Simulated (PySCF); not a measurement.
Gas-phase reaction: 2 HBNH + 4 H2 = B2H6 + 2 NH3

Method: PySCF energies plus ideal-gas RRHO corrections (1 bar). † marks an energy on the PBE0/def2-TZVP geometry and frequencies; other levels use their own. MP2 freezes the core. 6-31G* has spherical d functions here. All species are closed-shell singlets. B3LYP is the form with VWN-RPA correlation. HBNH: computed as isolated molecules; such fragments, hydroxides, amides, oligomers or adducts are transient or little studied in the gas. MP2 isn't extrapolated to the basis-set limit; its ΔH°(298 K) is -104.3 kJ in def2-SVP and -140.9 kJ in def2-TZVPP. The harmonic model lacks anharmonicity and excited electronic states, which grow with temperature; levels with a mode under 35 cm⁻¹ are left out.

ΔH° and ΔS° at 298 K: B3LYP/6-31G* -123 kJ, -324 J/K; HF/6-31G* -142 kJ, -320 J/K; HF/def2-TZVP† -137 kJ, -324 J/K; MP2/def2-SVP† -104 kJ, -324 J/K; ωB97M-V/def2-TZVP† -151 kJ, -324 J/K.

Problem. With the heat capacities included, give log10 K (1 bar) at 500, 1000, 1200, 1600, 2500 K from B3LYP/6-31G*, HF/6-31G*, HF/def2-TZVP†, MP2/def2-SVP†, ωB97M-V/def2-TZVP†.

Solution. 
```csv
T (K),B3LYP/6-31G*,HF/6-31G*,HF/def2-TZVP†,MP2/def2-SVP†,ωB97M-V/def2-TZVP†
500,-4.6,-2.3,-3.0,-6.5,-1.6
1000,-12.2,-11.0,-11.4,-13.2,-10.7
1200,-13.6,-12.6,-12.9,-14.3,-12.3
1600,-15.3,-14.5,-14.8,-15.8,-14.3
2500,-17.1,-16.6,-16.7,-17.3,-16.4
```
